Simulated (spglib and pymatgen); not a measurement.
Te₆MoW₂ in P3m1

Space group P3m1 (No. 156); a = b = 3.5542 Å, c = 32.5838 Å, α = β = 90.00°, γ = 120.00°

```json
[
 {"atom": "Te", "site": "1a", "symmetry": "3m.", "x": "0.0000", "y": "0.0000", "z": "0.4027"},
 {"atom": "Te", "site": "1b", "symmetry": "3m.", "x": "0.3333", "y": "0.6667", "z": "0.0600"},
 {"atom": "Te", "site": "1b", "symmetry": "3m.", "x": "0.3333", "y": "0.6667", "z": "0.5226"},
 {"atom": "Te", "site": "1b", "symmetry": "3m.", "x": "0.3333", "y": "0.6667", "z": "0.1713"},
 {"atom": "Te", "site": "1b", "symmetry": "3m.", "x": "0.3333", "y": "0.6667", "z": "0.6341"},
 {"atom": "Te", "site": "1a", "symmetry": "3m.", "x": "0.0000", "y": "0.0000", "z": "0.2912"},
 {"atom": "Mo", "site": "1a", "symmetry": "3m.", "x": "0.0000", "y": "0.0000", "z": "0.1156"},
 {"atom": "W", "site": "1a", "symmetry": "3m.", "x": "0.0000", "y": "0.0000", "z": "0.5783"},
 {"atom": "W", "site": "1b", "symmetry": "3m.", "x": "0.3333", "y": "0.6667", "z": "0.3470"}
]
```

### Question
Do the factor-group analysis of the Γ-point phonons.

### Answer
Point group 3m, 9 atoms in the primitive cell, 27 modes. Γ = 9A1 + 9E. Acoustic: A1 + E. IR active: 8A1 + 8E. Raman active: 8A1 + 8E. Silent: none. (Labels as in phonopy's character tables, standard setting.)

Coordinates from mp-1025678 of the Materials Project (computed, not measured). (spglib and pymatgen; tolerance 0.01 Å.)
